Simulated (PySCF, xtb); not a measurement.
hydroxy(silylmethyl)silane (CH₈OSi₂), SMILES O[SiH2]C[SiH3].

GFN2-xTB (xtb) at its own geometry gives an orbital gap of 5.75 eV and a dipole moment of 1.64 D.

The structure is a stationary point at r2SCAN-D4/def2-SVP. The values are those of a single conformer.

Question: What does PBE/def2-TZVP (PySCF) give? (An estimate is asked for; the answer gives what the named calculation found.)

Answer: gap 6.23 eV (levels -6.98 and -0.76 eV), dipole 1.79 D.
